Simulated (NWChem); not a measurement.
Species: C$_{2}$H$_{6}$O$_{2}$Si; SMILES C1OC(O1)[SiH3]

```xyz
11

Si     0.1434     1.6874     0.0000
C     -0.6204    -0.0761     0.0000
O     -0.0996    -0.9126    -1.0278
C      0.4181    -1.7269     0.0000
O     -0.0996    -0.9126     1.0278
H     -0.3085     2.4209     1.2196
H      1.6284     1.5533     0.0000
H     -0.3085     2.4209    -1.2196
H     -1.7319    -0.0669     0.0000
H     -0.0052    -2.7525     0.0000
H      1.5256    -1.7799     0.0000
```
Atoms are numbered in this order, from 1.

Results from NWChem. Medium grid unless said otherwise, to which SCAN and Minnesota functionals are sensitive. The geometry was optimised at PBE0/def2-SVP. Hybrids' shares of exact exchange are those that their runs print; pure functionals count as 0. The functionals differ in more than this share.

| row | share of exact exchange | highest occupied level (eV) |
|---|---|---|
| PBE/def2-SVP | 0.00 | -5.28 |
| LDA (Slater exchange, VWN5)/def2-SVP | 0.00 | -5.35 |
| TPSSh/def2-SVP | 0.10 | -6.01 |
| B3LYP/def2-SVP | 0.20 | withheld |
| M06-2X/def2-SVP | 0.54 | -8.17 |

Problem. Fit a straight line of the last column on the one before it, predict the withheld value, and compare with the run.

Solution. 
1. Means of the 4 shown rows: x = 0.160, y = -6.203. Slope Σ(x − x̄)(y − ȳ)/Σ(x − x̄)² = -1.043/0.1992 = -5.237; intercept -5.365.
2. The shown rows scatter about the line by 0.075 (root mean square); the largest residual is -0.12, at TPSSh/def2-SVP.
3. At x = 0.20 (B3LYP/def2-SVP; inside the shown range) the line gives -6.41.
4. The run gives -6.53, -0.12 from the line, 1.6 times the scatter.
